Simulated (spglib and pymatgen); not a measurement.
Space group I4/mmm (No. 139); a = 3.9120 Å, b = 3.9120 Å, c = 13.6303 Å, α = 90.00°, β = 90.00°, γ = 90.00°

```tsv
atom	site	symmetry	x	y	z
Gd	4e	4mm	0.0000	0.0000	0.3336
Bi	2a	4/mmm	0.0000	0.0000	0.0000
O	4d	-4m2	0.0000	0.5000	0.2500
```

**Question.** List all atoms of the conventional cell.

**Answer.** 10 atoms, in fractional coordinates:

| atom | x | y | z |
|---|---|---|---|
| Gd | 0.0000 | 0.0000 | 0.3336 |
| Gd | 0.0000 | 0.0000 | 0.6664 |
| Gd | 0.5000 | 0.5000 | 0.1664 |
| Gd | 0.5000 | 0.5000 | 0.8336 |
| Bi | 0.0000 | 0.0000 | 0.0000 |
| Bi | 0.5000 | 0.5000 | 0.5000 |
| O | 0.0000 | 0.5000 | 0.2500 |
| O | 0.0000 | 0.5000 | 0.7500 |
| O | 0.5000 | 0.0000 | 0.2500 |
| O | 0.5000 | 0.0000 | 0.7500 |

Coordinates from mp-1070662 of the Materials Project (computed, not measured). Worked out with spglib and pymatgen to 0.01 Å.
